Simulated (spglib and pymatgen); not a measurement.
# GdB$_{2}$Os: a form to analyse

Data:

```
CELL_PARAMETERS angstrom
      5.92155     0.00000     0.00000
      0.00000     5.33806     0.00000
      0.00000     0.00000     6.40848
ATOMIC_POSITIONS crystal
  Gd 0.01004 0.25000 0.33719
  Gd 0.98996 0.75000 0.66281
  Gd 0.48996 0.75000 0.83719
  Gd 0.51004 0.25000 0.16281
  B  0.36650 0.08232 0.54039
  B  0.63350 0.91768 0.45961
  B  0.13350 0.91768 0.04039
  B  0.86650 0.08232 0.95961
  B  0.86650 0.41768 0.95961
  B  0.13350 0.58232 0.04039
  B  0.63350 0.58232 0.45961
  B  0.36650 0.41768 0.54039
  Os 0.17774 0.25000 0.81624
  Os 0.82226 0.75000 0.18376
  Os 0.32226 0.75000 0.31624
  Os 0.67774 0.25000 0.68376
```

### Question
Determine the space group and list the independent atoms.

### Answer
Orthorhombic, point group mmm, Pearson symbol oP16; the primitive cell holds 16 atoms. Sites, in one of the equivalent choices of origin:

Space group Pnma (No. 62); a = 5.9215 Å, b = 5.3381 Å, c = 6.4085 Å, α = β = γ = 90.00°

```tsv
atom	site	symmetry	x	y	z
Gd	4c	.m.	0.0100	0.2500	0.3372
B	8d	1	0.1335	0.5823	0.0404
Os	4c	.m.	0.1777	0.2500	0.8162
```

Coordinates from mp-1188331 of the Materials Project (computed, not measured). Analysis: spglib and pymatgen, 0.01 Å.
